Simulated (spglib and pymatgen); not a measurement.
Film: CuPdO2, Pmna (No. 53), a = 5.2476 Å, b = 4.1905 Å, c = 4.2161 Å, α = β = γ = 90.00°.

Substrate: MgO, Fm-3m (No. 225), a = b = c = 4.1940 Å, α = β = γ = 90.00°; face (001).

Question: Find a small coincidence cell for low-index faces of CuPdO2 on MgO (001), and its misfit.

Answer: One answer among several that fit: lattice matching after Zur and McGill, cells up to 250 Å², about 3 % in length and 1 % in angle, strain as put on the film; geometry alone, chemistry at the interface ignored.

| film face | film meshes | substrate meshes | area (Å²) | side 1 (Å) | side 2 (Å) | angle (°) | strain 1 (%) | strain 2 (%) |
|---|---|---|---|---|---|---|---|---|
| (100) | 1 | 2 | 17.6 | 4.19 | 4.19 | 90.0 | +0.1 | -0.5 |
| (010) | 4 | 10 | 87.9 | 4.19 | 20.97 | 90.0 | -0.5 | -0.1 |
| (001) | 4 | 10 | 87.9 | 4.19 | 20.97 | 90.0 | +0.1 | -0.1 |
| (110) | 5 | 16 | 140.7 | 4.19 | 33.55 | 90.0 | -0.5 | -0.1 |

MgO: Structure: Materials Project mp-1265, relaxed with DFT.

Structure: Materials Project mp-997012, relaxed with DFT. Worked out with spglib and pymatgen to 0.01 Å.
